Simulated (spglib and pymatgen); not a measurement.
A powder of Ti$_{3}$Sn is hexagonal.

Simulated powder pattern, Fe Kα, λ = 1.93735 Å (kinematic, ideal powder, no thermal factors, no anomalous dispersion; the 18 strongest lines at most, above 1 %, up to 2θ = 90°):

| 2θ (°) | I/Imax (%) |
|---|---|
| 21.81 | 9.0 |
| 32.28 | 27 |
| 38.26 | 11 |
| 44.47 | 25 |
| 48.07 | 26 |
| 50.90 | 100 |
| 53.37 | 2.0 |
| 60.07 | 2.1 |
| 63.04 | 5.7 |
| 65.42 | 7.0 |
| 67.55 | 14 |
| 69.16 | 2.2 |
| 79.53 | 2.4 |
| 80.38 | 1.9 |
| 81.90 | 17 |
| 88.63 | 2.5 |

Q: Assign Miller indices and find the cell.

A: Centring P, a = 5.9122 Å, b = 5.9122 Å, c = 4.7562 Å, α = 90.00°, β = 90.00°, γ = 120.00°. Lines: 21.81° (1 0 -1 0), 32.28° (1 0 -1 1), 38.26° (1 1 -2 0), 44.47° (2 0 -2 0), 48.07° (0002), 50.90° (2 0 -2 1), 53.37° (1 0 -1 2), 60.07° (2 1 -3 0), 63.04° (1 1 -2 2), 65.42° (2 1 -3 1), 67.55° (2 0 -2 2), 69.16° (3 0 -3 0), 79.53° (1 0 -1 3), 80.38° (2 1 -3 2), 81.90° (2 2 -4 0), 88.63° (3 0 -3 2). The structure behind the pattern has space group P6₃/mmc (No. 194); the lines alone need not fix it.

Structure: Materials Project mp-21030, relaxed with DFT. By spglib and pymatgen, symprec 0.01 Å.
